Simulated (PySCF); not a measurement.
Gas-phase reaction: SnI₄ + 2 H = SnI₂ + 2 HI

Energies from PySCF, thermal terms from the rigid-rotor harmonic-oscillator model, ideal gas at 1 bar. † marks an energy on the PBE0/def2-TZVP geometry and frequencies; other levels use their own. MP2 and CCSD(T) freeze the core. Open shells (unrestricted): H (multiplicity 2); the rest are closed-shell singlets. B3LYP is the form with VWN-RPA correlation. I, Sn: scalar-relativistic def2 core potential, no spin-orbit coupling. MP2 isn't extrapolated to the basis-set limit; its ΔH°(298 K) is -218.4 kJ in def2-SVP and -235.3 kJ in def2-TZVPP. CCSD(T) isn't extrapolated to the basis-set limit. The harmonic model lacks anharmonicity and excited electronic states, which grow with temperature; levels with a mode under 35 cm⁻¹ are left out. Soft modes under 120 cm⁻¹ make the harmonic entropy rough for SnI₄, SnI₂.

ΔH° and ΔS° at 298 K: B3LYP/def2-TZVP† -328 kJ, 81 J/K; CCSD(T)/def2-SVP† -273 kJ, 81 J/K; HF/def2-TZVP† -195 kJ, 81 J/K; MP2/def2-SVP† -218 kJ, 81 J/K; PBE/def2-SVP -288 kJ, 78 J/K.

Q: With the heat capacities included, give log10 K (1 bar) at 500, 600, 1400, 1800, 2000 K from B3LYP/def2-TZVP†, CCSD(T)/def2-SVP†, HF/def2-TZVP†, MP2/def2-SVP†, PBE/def2-SVP.

A: 
| T (K) | B3LYP/def2-TZVP† | CCSD(T)/def2-SVP† | HF/def2-TZVP† | MP2/def2-SVP† | PBE/def2-SVP |
|---|---|---|---|---|---|
| 500 | 38.3 | 32.6 | 24.4 | 26.8 | 34.0 |
| 600 | 32.4 | 27.7 | 20.9 | 22.9 | 28.8 |
| 1400 | 15.2 | 13.2 | 10.3 | 11.1 | 13.6 |
| 1800 | 12.2 | 10.6 | 8.4 | 9.0 | 10.9 |
| 2000 | 11.2 | 9.7 | 7.7 | 8.3 | 10.0 |
